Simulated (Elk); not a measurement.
## CaNiS3: moments or none

Aim: find out whether CaNiS3 carries moments when they start parallel, and what they gain.

Method: PBE with U = 6.90 eV, J = 0.90 eV on Ni d (around mean field); all-electron APW+lo, Dirac cores, scalar-relativistic bands, in Elk 11.2.3 (patched build).

## 1. Set-up

Symmetry: Pm-3m, No. 221, cubic system. The conventional cell has a = 3.845 Å, b = 3.845 Å, c = 3.845 Å, α = 90.00°, β = 90.00°, γ = 90.00°. Ca has 12 S at 2.72 Å nearest. Nearest to Ni lie 6 S at 1.92 Å. Nearest to S lie 2 Ni at 1.92 Å and 4 Ca at 2.72 Å. invented: BaFeO3 (Pm-3m) with Ca for Ba, Ni for Fe, S for O. Farther neighbours and most contacts between anions are not listed.

The cell is a made-up one and need not be a known phase.

## 2. Start 1: ferro +

The parallel start comes first: it fits the smallest cell, keeps the most symmetry and shows whether parallel moments form. A Hubbard term is added for the open shell, at a value in common use.

Moments are seeded by fields in the spheres (the last three columns under atoms), set against the wanted direction and reduced each loop.

Input file elk.in:

```
tasks
  0

xctype
  20

rgkmax
  7.0

nempty
  12

swidth
  0.005

reducebf
  0.6

epsengy
  1e-05

maxscl
  100

lmaxi
  2

spinpol
  .true.

sppath
  './'

avec
  7.26686433348 0.00000000000 0.00000000000
  0.00000000000 7.26686433348 0.00000000000
  0.00000000000 0.00000000000 7.26686433348

atoms
  3
  'Ca.in'
  1
  0.0000000000 0.0000000000 0.0000000000   0.000000 0.000000 0.000000
  'Ni.in'
  1
  0.5000000000 0.5000000000 0.5000000000   0.000000 0.000000 -0.150000
  'S.in'
  3
  0.5000000000 0.5000000000 0.0000000000   0.000000 0.000000 0.000000
  0.0000000000 0.5000000000 0.5000000000   0.000000 0.000000 0.000000
  0.5000000000 0.0000000000 0.5000000000   0.000000 0.000000 0.000000

ngridk
  6 6 6

dft+u
  2 1
  2 2 0.253570 0.033074
```

Run with:

```sh
$ OMP_NUM_THREADS=2 elk
```

Numbers of over 12 decimals in the logs are rounded to 6 here.

Log:

```text
Warning(linengy): could not find 1 linearisation energies in s.c. loop 1
Warning(linengy): could not find 1 linearisation energies in s.c. loop 2
Warning(linengy): could not find 1 linearisation energies in s.c. loop 3
Warning(linengy): could not find 1 linearisation energies in s.c. loop 4
Warning(linengy): could not find 1 linearisation energies in s.c. loop 5
Warning(linengy): could not find 1 linearisation energies in s.c. loop 6
Warning(linengy): could not find 1 linearisation energies in s.c. loop 7
Warning(linengy): could not find 1 linearisation energies in s.c. loop 8
Warning(linengy): could not find 1 linearisation energies in s.c. loop 9
Warning(linengy): could not find 1 linearisation energies in s.c. loop 10
Warning(linengy): could not find 1 linearisation energies in s.c. loop 11
Warning(linengy): could not find 1 linearisation energies in s.c. loop 12
Warning(linengy): could not find 1 linearisation energies in s.c. loop 13
Warning(linengy): could not find 1 linearisation energies in s.c. loop 14
Warning(linengy): could not find 1 linearisation energies in s.c. loop 15
Warning(linengy): could not find 1 linearisation energies in s.c. loop 16
Warning(linengy): could not find 1 linearisation energies in s.c. loop 17
Warning(linengy): could not find 1 linearisation energies in s.c. loop 18
Warning(linengy): could not find 1 linearisation energies in s.c. loop 19
Warning(linengy): could not find 1 linearisation energies in s.c. loop 20
Warning(linengy): could not find 1 linearisation energies in s.c. loop 21
Warning(linengy): could not find 1 linearisation energies in s.c. loop 22
Info(gndstate): no moment of its own; a second start begins; STATE.OUT holds the state before
Warning(linengy): could not find 1 linearisation energies in s.c. loop 23
Warning(linengy): could not find 1 linearisation energies in s.c. loop 24
Warning(linengy): could not find 1 linearisation energies in s.c. loop 25
Warning(linengy): could not find 1 linearisation energies in s.c. loop 26
Warning(linengy): could not find 1 linearisation energies in s.c. loop 27
Warning(linengy): could not find 1 linearisation energies in s.c. loop 28
Warning(linengy): could not find 1 linearisation energies in s.c. loop 29
Warning(linengy): could not find 1 linearisation energies in s.c. loop 30
Warning(linengy): could not find 1 linearisation energies in s.c. loop 31
Warning(linengy): could not find 1 linearisation energies in s.c. loop 32
Warning(linengy): could not find 1 linearisation energies in s.c. loop 33
Warning(linengy): could not find 1 linearisation energies in s.c. loop 34
Warning(linengy): could not find 1 linearisation energies in s.c. loop 35
Warning(linengy): could not find 1 linearisation energies in s.c. loop 36
Warning(linengy): could not find 1 linearisation energies in s.c. loop 37
Warning(linengy): could not find 1 linearisation energies in s.c. loop 38
Warning(linengy): could not find 1 linearisation energies in s.c. loop 39
Warning(linengy): could not find 1 linearisation energies in s.c. loop 40
Warning(linengy): could not find 1 linearisation energies in s.c. loop 41
Warning(linengy): could not find 1 linearisation energies in s.c. loop 42
Warning(linengy): could not find 1 linearisation energies in s.c. loop 43
Info(gndstate): the second start gave no lower state; one of another order, or behind a
 stronger field, isn't excluded
Warning(linengy): could not find 1 linearisation energies in s.c. loop 44
Warning(linengy): could not find 1 linearisation energies in s.c. loop 45
Warning(gndstate): core states of species 2 leak from the muffin-tin :   0.4958493362E-02
Warning(gndstate): core states of species 3 leak from the muffin-tin :   0.1830812381E-02
Warning(gndstate): forces or DFT+U at lmaxo under 8 : 6
  [figures from our tests cut]: type lmaxo 8 and lmaxapw 10

--- INFO.OUT ---
┌─────────────────────────┐
│ Elk code version 11.2.3 │
└─────────────────────────┘

All units are atomic (Hartree, Bohr, etc.)

┌─────────────────────────────────────────────────┐
│ Ground-state run starting from atomic densities │
└─────────────────────────────────────────────────┘

Lattice vectors :
   7.266864333       0.000000000       0.000000000
   0.000000000       7.266864333       0.000000000
   0.000000000       0.000000000       7.266864333

Reciprocal lattice vectors :
  0.8646350088       0.000000000       0.000000000
   0.000000000      0.8646350088       0.000000000
   0.000000000       0.000000000      0.8646350088

Unit cell volume      :    383.7436102
Brillouin zone volume :   0.6463956841

Muffin-tin inner radius fraction :   0.1000000000E-01

Nuclei treated as point charges

Species : 1 (Ca)
 parameters loaded from : Ca.in
 name : calcium
 nuclear charge    :   -20.00000000
 electronic charge :    20.00000000
 atomic mass :    73057.72475
 muffin-tin radius :    2.400000000
 number of radial points in muffin-tin :    993
 inner part over the whole radius :   0.9970789793E-02
 number on inner part of muffin-tin    :    698
 approximate nuclear radius :   0.6614485811E-04
 number of mesh points to nuclear radius :    321
 atomic positions (lattice), magnetic fields (Cartesian) :
  1 :   0.00000000  0.00000000  0.00000000    0.00000000  0.00000000  0.00000000

Species : 2 (Ni)
 parameters loaded from : Ni.in
 name : nickel
 nuclear charge    :   -28.00000000
 electronic charge :    28.00000000
 atomic mass :    106991.5231
 muffin-tin radius :    1.869616783
 number of radial points in muffin-tin :    993
 inner part over the whole radius :   0.9902807221E-02
 number on inner part of muffin-tin    :    696
 approximate nuclear radius :   0.7325707712E-04
 number of mesh points to nuclear radius :    340
 atomic positions (lattice), magnetic fields (Cartesian) :
  1 :   0.50000000  0.50000000  0.50000000    0.00000000  0.00000000 -0.15000000

Species : 3 (S)
 parameters loaded from : S.in
 name : sulphur
 nuclear charge    :   -16.00000000
 electronic charge :    16.00000000
 atomic mass :    58450.91931
 muffin-tin radius :    1.713815384
 number of radial points in muffin-tin :    793
 inner part over the whole radius :   0.9884279390E-02
 number on inner part of muffin-tin    :    550
 approximate nuclear radius :   0.6195814986E-04
 number of mesh points to nuclear radius :    255
 atomic positions (lattice), magnetic fields (Cartesian) :
  1 :   0.50000000  0.50000000  0.00000000    0.00000000  0.00000000  0.00000000
  2 :   0.00000000  0.50000000  0.50000000    0.00000000  0.00000000  0.00000000
  3 :   0.50000000  0.00000000  0.50000000    0.00000000  0.00000000  0.00000000

Total number of atoms per unit cell :    5
Total muffin-tin volume :    148.5363851
[...]
sum of occupied eigenvalues :     -1928.6679676846
 electron kinetic            :      3439.4319266957
 core electron kinetic       :      3190.9448470259
 Coulomb                     :     -6660.5176091761
 Coulomb potential           :     -5122.1672920435
 nuclear-nuclear             :     -599.13276840492
 electron-nuclear            :     -7017.1257362143
 Hartree                     :      955.74089544316
 Madelung                    :     -4099.4339631544
 xc potential                :     -245.89532395061
 xc effective B-field        :    -0.92995535866394E-02
 external B-field            :      0.000000
 exchange                    :     -173.58061516335
 correlation                 :     -4.228496
 DFT+U                       :     0.10279843268992E-01
 electron entropic           :    -0.46305458161880E-02
 total energy                :     -3398.8891445150
 (external B-field energy excluded from total)

Density of states at Fermi energy :    53.67555626
 (states/Hartree/unit cell)

Estimated indirect band gap :   0.2221442290E-02
 from k-point 2 to k-point 5
Estimated direct band gap   :   0.7843116530E-02
 at k-point 2

Charges :
 core                        :    52.00000000
 valence                     :    44.00000000
 interstitial                :    11.52932143
 muffin-tins (core leakage)
  species : 1 (Ca)
   atom 1                    :    18.36631076     ( -0.1984570499E-06)
  species : 2 (Ni)
   atom 1                    :    26.75014852     (  0.5036474356E-02)
  species : 3 (S)
   atom 1                    :    13.11807310     (  0.1831254711E-02)
   atom 2                    :    13.11807310     (  0.1831254711E-02)
   atom 3                    :    13.11807310     (  0.1831254711E-02)
 total in muffin-tins        :    84.47067857
 total calculated charge     :    95.98936928
 total charge                :    96.00000000
 error                       :   0.1063071526E-01

Moments :
 interstitial                :  -0.8828358341E-01
 muffin-tins
  species : 1 (Ca)
   atom 1                    :  -0.5952571388E-02
  species : 2 (Ni)
   atom 1                    :   0.5474825026
  species : 3 (S)
   atom 1                    :  -0.2226814147E-01
   atom 2                    :  -0.2226814147E-01
   atom 3                    :  -0.2226814147E-01
 total in muffin-tins        :   0.4747255068
 total moment                :   0.3864419234

RMS change in Kohn-Sham potential (target) :    2.403558267     (  0.1000000000E-05)
Absolute change in total energy (target)   :    1.314585886     (  0.1000000000E-04)

[... loops 3 to 43 left out ...]

┌──────────────────┐
│ Loop number : 44 │
└──────────────────┘

Energies :
 Fermi                       :     0.499792
 sum of occupied eigenvalues :     -1915.6124727614
 electron kinetic            :      3437.8782913258
 core electron kinetic       :      3189.4526565145
 Coulomb                     :     -6658.8005494090
 Coulomb potential           :     -5123.2708388968
 nuclear-nuclear             :     -599.13276840492
 electron-nuclear            :     -7012.5196072135
 Hartree                     :      952.85182620949
 Madelung                    :     -4097.1651299606
 xc potential                :     -230.21992519046
 xc effective B-field        :    -0.36010656517287E-13
 external B-field            :      0.000000
 exchange                    :     -173.44346048808
 correlation                 :     -4.227921
 DFT+U                       :     0.11354082149243E-01
 electron entropic           :    -0.35001818742594E-02
 total energy                :     -3398.5857851882
 (external B-field energy excluded from total)

Density of states at Fermi energy :    41.87754618
 (states/Hartree/unit cell)

Estimated indirect band gap :   0.3903739384E-02
 from k-point 3 to k-point 2
Estimated direct band gap   :   0.4492523766E-02
 at k-point 2

Charges :
 core                        :    52.00000000
 valence                     :    44.00000000
 interstitial                :    11.62733840
 muffin-tins (core leakage)
  species : 1 (Ca)
   atom 1                    :    18.37727710     ( -0.1985066138E-06)
  species : 2 (Ni)
   atom 1                    :    26.63116849     (  0.4958493366E-02)
  species : 3 (S)
   atom 1                    :    13.12140534     (  0.1830812380E-02)
   atom 2                    :    13.12140534     (  0.1830812380E-02)
   atom 3                    :    13.12140534     (  0.1830812380E-02)
 total in muffin-tins        :    84.37266160
 total calculated charge     :    95.98946262
 total charge                :    96.00000000
 error                       :   0.1053738300E-01

Moments :
 interstitial                :   0.2443781931E-06
 muffin-tins
  species : 1 (Ca)
   atom 1                    :  -0.6810529994E-07
  species : 2 (Ni)
   atom 1                    :   0.2547053538E-06
  species : 3 (S)
   atom 1                    :   0.2962351175E-06
   atom 2                    :   0.2962351175E-06
   atom 3                    :   0.2962351175E-06
 total in muffin-tins        :   0.1075305406E-05
 total moment                :   0.1319683599E-05

RMS change in Kohn-Sham potential (target) :   0.7551785224E-07 (  0.1000000000E-05)
Absolute change in total energy (target)   :   0.2575381131E-05 (  0.1000000000E-04)

Convergence targets achieved

┌──────────────────┐
│ Loop number : 45 │
└──────────────────┘

Energies :
 Fermi                       :     0.499792
 sum of occupied eigenvalues :     -1915.6124727921
 electron kinetic            :      3437.8782916565
 core electron kinetic       :      3189.4526565209
 Coulomb                     :     -6658.8005497455
 Coulomb potential           :     -5123.2708383722
 nuclear-nuclear             :     -599.13276840492
 electron-nuclear            :     -7012.5196084188
 Hartree                     :      952.85182707820
 Madelung                    :     -4097.1651305594
 xc potential                :     -230.21992607643
 xc effective B-field        :    -0.32175441058870E-13
 external B-field            :      0.000000
 exchange                    :     -173.44346052323
 correlation                 :     -4.227921
 DFT+U                       :     0.11354080205386E-01
 electron entropic           :    -0.35001818961170E-02
 total energy                :     -3398.5857852321
 (external B-field energy excluded from total)

Density of states at Fermi energy :    41.87754579
 (states/Hartree/unit cell)

Estimated indirect band gap :   0.3903768913E-02
 from k-point 3 to k-point 2
Estimated direct band gap   :   0.4492531889E-02
 at k-point 2

Charges :
 core                        :    52.00000000
 valence                     :    44.00000000
 interstitial                :    11.62733839
 muffin-tins (core leakage)
  species : 1 (Ca)
   atom 1                    :    18.37727710     ( -0.1985056137E-06)
  species : 2 (Ni)
   atom 1                    :    26.63116854     (  0.4958493362E-02)
  species : 3 (S)
   atom 1                    :    13.12140533     (  0.1830812381E-02)
   atom 2                    :    13.12140533     (  0.1830812381E-02)
   atom 3                    :    13.12140533     (  0.1830812381E-02)
 total in muffin-tins        :    84.37266161
 total calculated charge     :    95.98946262
 total charge                :    96.00000000
 error                       :   0.1053738300E-01

Moments :
 interstitial                :   0.2800208999E-06
 muffin-tins
  species : 1 (Ca)
   atom 1                    :  -0.6521501908E-07
  species : 2 (Ni)
   atom 1                    :  -0.9325013098E-07
  species : 3 (S)
   atom 1                    :   0.3523696015E-06
   atom 2                    :   0.3523696015E-06
   atom 3                    :   0.3523696015E-06
 total in muffin-tins        :   0.8986436545E-06
 total moment                :   0.1178664554E-05

┌──────────────────────────────┐
│ Self-consistent loop stopped │
└──────────────────────────────┘

Warning : core states of species 2 leak from the muffin-tin :   0.4958493362E-02

Warning : core states of species 3 leak from the muffin-tin :   0.1830812381E-02

Warning : forces or DFT+U at lmaxo under 8 : 6

Wrote STATE.OUT
```

Elapsed: 12 min, on 2 threads of Intel Xeon Platinum 8488C (Sapphire Rapids), shared host; peak memory 0.19 GiB.

The moments died away, and this build then starts once more from a stronger push, within the same count of loops. That gave no lower state.

The spin moment in the muffin-tin sphere vanishes on all atoms.

This step gave:

```
final state : non-magnetic
```

No moment is left under the U: the shell may be closed, low-spin or itinerant here, or a magnetic state was missed.

After 45 cycles the seed has died away: no moment is left.

(Part 1 of 2 ends here.)

[Logs and program files are shortened in this print: banners, set-up blocks, solver, clock and traceback lines can be left out without a mark of their own.]

[Logs are printed without paths, hosts, clocks, repeated set-up lines and the standing remarks that a program may print on its own settings, such as how far it seeks lower states.]

[Hosts, paths, dates, database ids (printed as entryN), source tags and the programs' standing remarks are cut or masked in the printed files.]

[Where a cell is said to come from a database of computed structures, the database is the Materials Project.]
